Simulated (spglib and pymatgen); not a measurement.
**EuI2: one structure**

```cif
data_Eu4I8
_chemical_formula_sum 'Eu4 I8'
_space_group_name_H-M_alt 'P21/c'
_space_group_IT_number 14
_space_group_name_Hall '-P 2ybc'
_cell_length_a 7.71293
_cell_length_b 8.25182
_cell_length_c 7.95187
_cell_angle_alpha 90.000
_cell_angle_beta 98.701
_cell_angle_gamma 90.000
loop_
_space_group_symop_operation_xyz
  'x, y, z'
  '-x, -y, -z'
  '-x, y+1/2, -z+1/2'
  'x, -y+1/2, z+1/2'
loop_
_atom_site_label
_atom_site_type_symbol
_atom_site_symmetry_multiplicity
_atom_site_Wyckoff_symbol
_atom_site_fract_x
_atom_site_fract_y
_atom_site_fract_z
_atom_site_occupancy
Eu1 Eu 4 e 0.78668 0.05325 0.19241 1
I1 I 4 e 0.07401 0.26932 0.00539 1
I2 I 4 e 0.59328 0.38575 0.29049 1
```

Task: Compute the powder pattern for Cu Kα radiation (λ = 1.54184 Å).

Result: Simulated powder pattern, Cu Kα, λ = 1.54184 Å (kinematic, ideal powder, no thermal factors, no anomalous dispersion; the 30 strongest lines at most, above 1 %, up to 2θ = 90°):

```
2θ (°)  I/Imax (%)                hkl
------  ----------  -----------------
15.57           35              (011)
18.40           69           (-1 1 1)
23.85           26           (-1 0 2)
24.53           32              (120)
25.74           72              (210)
26.21           20           (-1 1 2)
26.30           96           (-1 2 1)
26.68          100           (-2 1 1)
27.05           76              (102)
29.17           72              (112)
29.60           21              (211)
31.44           93              (022)
31.96           52              (220)
32.35           63           (-1 2 2)
32.74           22           (-2 2 1)
34.67           78              (130)
35.19           35              (202)
35.20           25              (221)
35.96           55              (013)
37.13           31           (-3 1 1)
37.14           34              (131)
39.19           24           (-3 0 2)
40.22           27           (-2 1 3)
40.42           46              (311)
40.75           34  (-3 1 2)+(-1 3 2)
41.01           36           (-1 2 3)
45.55           28              (140)
48.69           31     (232)+(-4 1 1)
49.05           25              (410)
60.87           32           (-4 3 2)
```

Structure: Materials Project mp-23305, relaxed with DFT. By spglib and pymatgen, symprec 0.01 Å.
